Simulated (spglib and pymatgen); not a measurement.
Space group Imma (No. 74); a = 4.6017 Å, b = 7.4793 Å, c = 7.4123 Å, α = β = γ = 90.00°

```
atom  site  symmetry       x       y       z
----  ----  --------  ------  ------  ------
Ce      4e       mm2  0.0000  0.2500  0.0437
Zn      8h       m..  0.0000  0.0617  0.6639
```

Compute the powder pattern for Cu Kα radiation (λ = 1.54184 Å).

Simulated powder pattern, Cu Kα, λ = 1.54184 Å (kinematic, ideal powder, no thermal factors, no anomalous dispersion; the 30 strongest lines at most, above 1 %, up to 2θ = 90°):

```json
[
 {"2θ (°)": "22.75", "d (Å)": "3.910", "I/Imax (%)": "13", "hkl": "(101)"},
 {"2θ (°)": "24.01", "d (Å)": "3.706", "I/Imax (%)": "4.0", "hkl": "(002)"},
 {"2θ (°)": "33.15", "d (Å)": "2.702", "I/Imax (%)": "100", "hkl": "(121)"},
 {"2θ (°)": "33.27", "d (Å)": "2.693", "I/Imax (%)": "41", "hkl": "(112)"},
 {"2θ (°)": "34.06", "d (Å)": "2.632", "I/Imax (%)": "37", "hkl": "(022)"},
 {"2θ (°)": "38.08", "d (Å)": "2.363", "I/Imax (%)": "23", "hkl": "(031)"},
 {"2θ (°)": "38.37", "d (Å)": "2.346", "I/Imax (%)": "9.4", "hkl": "(013)"},
 {"2θ (°)": "39.15", "d (Å)": "2.301", "I/Imax (%)": "37", "hkl": "(200)"},
 {"2θ (°)": "41.48", "d (Å)": "2.177", "I/Imax (%)": "44", "hkl": "(103)"},
 {"2θ (°)": "48.70", "d (Å)": "1.870", "I/Imax (%)": "4.8", "hkl": "(040)"},
 {"2θ (°)": "52.12", "d (Å)": "1.755", "I/Imax (%)": "4.6", "hkl": "(033)"},
 {"2θ (°)": "52.85", "d (Å)": "1.732", "I/Imax (%)": "21", "hkl": "(222)"},
 {"2θ (°)": "54.39", "d (Å)": "1.687", "I/Imax (%)": "12", "hkl": "(141)"},
 {"2θ (°)": "54.80", "d (Å)": "1.675", "I/Imax (%)": "4.1", "hkl": "(114)"},
 {"2θ (°)": "55.01", "d (Å)": "1.669", "I/Imax (%)": "4.5", "hkl": "(042)"},
 {"2θ (°)": "55.33", "d (Å)": "1.660", "I/Imax (%)": "4.7", "hkl": "(024)"},
 {"2θ (°)": "55.76", "d (Å)": "1.648", "I/Imax (%)": "14", "hkl": "(231)"},
 {"2θ (°)": "55.98", "d (Å)": "1.643", "I/Imax (%)": "6.2", "hkl": "(213)"},
 {"2θ (°)": "64.03", "d (Å)": "1.454", "I/Imax (%)": "7.1", "hkl": "(015)"},
 {"2θ (°)": "64.18", "d (Å)": "1.451", "I/Imax (%)": "4.2", "hkl": "(240)"},
 {"2θ (°)": "66.02", "d (Å)": "1.415", "I/Imax (%)": "20", "hkl": "(134)"},
 {"2θ (°)": "67.08", "d (Å)": "1.395", "I/Imax (%)": "4.3", "hkl": "(233)"},
 {"2θ (°)": "67.16", "d (Å)": "1.394", "I/Imax (%)": "12", "hkl": "(321)"},
 {"2θ (°)": "67.23", "d (Å)": "1.393", "I/Imax (%)": "5.2", "hkl": "(312)"},
 {"2θ (°)": "69.58", "d (Å)": "1.351", "I/Imax (%)": "4.5", "hkl": "(242)"},
 {"2θ (°)": "69.86", "d (Å)": "1.346", "I/Imax (%)": "4.6", "hkl": "(224)"},
 {"2θ (°)": "70.97", "d (Å)": "1.328", "I/Imax (%)": "11", "hkl": "(152)"},
 {"2θ (°)": "72.54", "d (Å)": "1.303", "I/Imax (%)": "7.9", "hkl": "(303)"},
 {"2θ (°)": "77.68", "d (Å)": "1.229", "I/Imax (%)": "8.1", "hkl": "(215)"},
 {"2θ (°)": "89.40", "d (Å)": "1.096", "I/Imax (%)": "4.8", "hkl": "(260)"}
]
```

Structure: Materials Project mp-1077032, relaxed with DFT. Analysis: spglib and pymatgen, 0.01 Å.
